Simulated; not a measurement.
Input (PBE/6-31G*):

Input for the program:
```yaml
crystal:
  periodic: [false, false, false]
  atoms:
    - {symbol: Na, position_ang: [-0.00000000, -0.00000000, -0.15683307]}
    - {symbol: H, position_ang: [0.00000000, 0.00000000, 1.72516373]}
basis:
  gaussian:
    orbitals: 6-31G*
hamiltonian:
  xc: {name: PBE}
relax: {f_tol: 0.003, max_steps: 120}
```

### Question
Predict the final energy.

### Answer
-162.71429 Eh.
